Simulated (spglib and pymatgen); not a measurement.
```cif
data_Cl12Mn4Tl4
_chemical_formula_sum 'Mn4 Tl4 Cl12'
_space_group_name_H-M_alt 'Pnma'
_space_group_IT_number 62
_space_group_name_Hall '-P 2ac 2n'
_cell_length_a 7.04430
_cell_length_b 10.04233
_cell_length_c 7.06118
_cell_angle_alpha 90.000
_cell_angle_beta 90.000
_cell_angle_gamma 90.000
loop_
_atom_site_label
_atom_site_type_symbol
_atom_site_symmetry_multiplicity
_atom_site_Wyckoff_symbol
_atom_site_fract_x
_atom_site_fract_y
_atom_site_fract_z
_atom_site_occupancy
Mn1 Mn 4 b 0.00000 0.00000 0.50000 1
Tl1 Tl 4 c 0.48481 0.25000 0.49969 1
Cl1 Cl 8 d 0.21964 0.01887 0.21948 1
Cl2 Cl 4 c 0.00235 0.25000 0.53825 1
```

Q: Treat the ions as point charges Mn +2, Tl +1, Cl -1: what are the Madelung potentials and the lattice sum per formula unit?

A: Ewald energy -35.52 eV per MnTlCl3 (-3427 kJ/mol). Potentials: Mn (4b) -17.62 V, Tl (4c) -7.92 V, Cl (8d) 9.29 V, Cl (4c) 9.29 V (zero of potential: the cell average). This is the point-charge term alone, without repulsion, polarisation or covalency.

The structure is the DFT-relaxed one (GGA, GGA+U or r2SCAN) of Materials Project entry mp-30528. Analysis: spglib and pymatgen, 0.01 Å.
